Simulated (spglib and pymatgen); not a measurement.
Here is the system:

```cif
data_Mg2O8Te2
_chemical_formula_sum 'Mg2 Te2 O8'
_space_group_name_H-M_alt 'P 1'
_space_group_IT_number 1
_cell_length_a 4.69210
_cell_length_b 5.58573
_cell_length_c 5.03035
_cell_angle_alpha 90.000
_cell_angle_beta 93.116
_cell_angle_gamma 90.000
loop_
_space_group_symop_operation_xyz
  'x, y, z'
loop_
_atom_site_label
_atom_site_type_symbol
_atom_site_fract_x
_atom_site_fract_y
_atom_site_fract_z
_atom_site_occupancy
Mg1 Mg 0.00000 0.15310 0.75000 1
Mg2 Mg 0.00000 0.84690 0.25000 1
Te1 Te 0.50000 0.66649 0.75000 1
Te2 Te 0.50000 0.33351 0.25000 1
O1 O 0.24016 0.12243 0.09481 1
O2 O 0.75984 0.87757 0.90519 1
O3 O 0.75984 0.12243 0.40519 1
O4 O 0.24016 0.87757 0.59481 1
O5 O 0.28203 0.39553 0.56622 1
O6 O 0.71797 0.60447 0.43378 1
O7 O 0.71797 0.39553 0.93378 1
O8 O 0.28203 0.60447 0.06622 1
```

### Question
Find the space group, the conventional cell and the occupied Wyckoff positions.

### Answer
Monoclinic, point group 2/m, Pearson symbol mP12; the primitive cell holds 12 atoms. Sites, in one of the equivalent choices of origin:

Space group P2/c (No. 13); a = 4.692 Å, b = 5.586 Å, c = 5.030 Å, α = γ = 90.00°, β = 93.12°

| atom | site | symmetry | x | y | z |
|---|---|---|---|---|---|
| Mg | 2e | 2 | 0.0000 | 0.1531 | 0.7500 |
| Te | 2f | 2 | 0.5000 | 0.3335 | 0.2500 |
| O | 4g | 1 | 0.2402 | 0.1224 | 0.0948 |
| O | 4g | 1 | 0.2820 | 0.6045 | 0.0662 |

Structure: Materials Project mp-1210588, relaxed with DFT. By spglib and pymatgen, symprec 0.01 Å.
